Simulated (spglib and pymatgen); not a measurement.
```cif
data_F24K8Ni4
_chemical_formula_sum 'K8 Ni4 F24'
_space_group_name_H-M_alt 'Fm-3m'
_space_group_IT_number 225
_space_group_name_Hall '-F 4 2 3'
_cell_length_a 8.00259
_cell_length_b 8.00259
_cell_length_c 8.00259
_cell_angle_alpha 90.000
_cell_angle_beta 90.000
_cell_angle_gamma 90.000
loop_
_atom_site_label
_atom_site_type_symbol
_atom_site_symmetry_multiplicity
_atom_site_Wyckoff_symbol
_atom_site_fract_x
_atom_site_fract_y
_atom_site_fract_z
_atom_site_occupancy
K1 K 8 c 0.25000 0.25000 0.25000 1
Ni1 Ni 4 a 0.00000 0.00000 0.00000 1
F1 F 24 e 0.00000 0.00000 0.22282 1
```

Task: Describe the stacking of atomic layers parallel to (001) and the surface mesh of an ideal cut.

Result: Surface mesh 5.659 Å × 5.659 Å, angle 90.0°, area 32.02 Å². The stacking repeats (up to a lateral shift) every 4.001 Å. Layers (atoms within 0.1 Å grouped), per mesh:

| layer | height (Å) | atoms | gap to next (Å) |
|---|---|---|---|
| 1 | 0.00 | F4 Ni | 1.78 |
| 2 | 1.78 | F | 0.22 |
| 3 | 2.00 | K2 | 0.22 |
| 4 | 2.22 | F | 1.78 |

The structure is the DFT-relaxed one (GGA, GGA+U or r2SCAN) of Materials Project entry mp-605034. (spglib and pymatgen; tolerance 0.01 Å.)
